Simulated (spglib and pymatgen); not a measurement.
Space group P-6 (No. 174); a = b = 8.9784 Å, c = 3.6861 Å, α = β = 90.00°, γ = 120.00°

| atom | site | symmetry | x | y | z |
|---|---|---|---|---|---|
| Nd | 1a | -6.. | 0.0000 | 0.0000 | 0.0000 |
| Nd | 1d | -6.. | 0.3333 | 0.6667 | 0.5000 |
| Co | 3j | m.. | 0.0919 | 0.3918 | 0.0000 |
| Co | 3k | m.. | 0.2379 | 0.2860 | 0.5000 |
| Co | 3j | m.. | 0.3951 | 0.2133 | 0.0000 |
| Co | 3k | m.. | 0.5507 | 0.1250 | 0.5000 |
| P | 3k | m.. | 0.2684 | 0.0416 | 0.5000 |
| P | 1e | -6.. | 0.6667 | 0.3333 | 0.0000 |
| P | 3j | m.. | 0.0740 | 0.6365 | 0.0000 |

Question: List the spots of the zero-order Laue zone for the beam along [101].

Answer: one of each Friedel pair, out to 0.70 1/Å (kinematic intensities, thin crystal, no double diffraction; above 0.5 % of the strongest):

```json
[
 {"hkl": "020", "g (1/Å)": "0.257", "d (Å)": "3.888", "I (%)": "1.3"},
 {"hkl": "1 0 -1", "g (1/Å)": "0.300", "d (Å)": "3.331", "I (%)": "2.5"},
 {"hkl": "1 -1 -1", "g (1/Å)": "0.300", "d (Å)": "3.331", "I (%)": "2.5"},
 {"hkl": "030", "g (1/Å)": "0.386", "d (Å)": "2.592", "I (%)": "27"},
 {"hkl": "1 2 -1", "g (1/Å)": "0.435", "d (Å)": "2.298", "I (%)": "100"},
 {"hkl": "1 -3 -1", "g (1/Å)": "0.435", "d (Å)": "2.298", "I (%)": "32"},
 {"hkl": "040", "g (1/Å)": "0.514", "d (Å)": "1.944", "I (%)": "39"},
 {"hkl": "1 3 -1", "g (1/Å)": "0.537", "d (Å)": "1.861", "I (%)": "4.9"},
 {"hkl": "1 -4 -1", "g (1/Å)": "0.537", "d (Å)": "1.861", "I (%)": "22"},
 {"hkl": "2 1 -2", "g (1/Å)": "0.640", "d (Å)": "1.561", "I (%)": "1.4"},
 {"hkl": "2 -3 -2", "g (1/Å)": "0.640", "d (Å)": "1.561", "I (%)": "1.7"},
 {"hkl": "050", "g (1/Å)": "0.643", "d (Å)": "1.555", "I (%)": "2.8"},
 {"hkl": "1 4 -1", "g (1/Å)": "0.649", "d (Å)": "1.541", "I (%)": "0.9"},
 {"hkl": "2 2 -2", "g (1/Å)": "0.702", "d (Å)": "1.424", "I (%)": "5.8"},
 {"hkl": "2 -4 -2", "g (1/Å)": "0.702", "d (Å)": "1.424", "I (%)": "5.8"}
]
```

The structure is the DFT-relaxed one (GGA, GGA+U or r2SCAN) of Materials Project entry mp-974042. By spglib and pymatgen, symprec 0.01 Å.
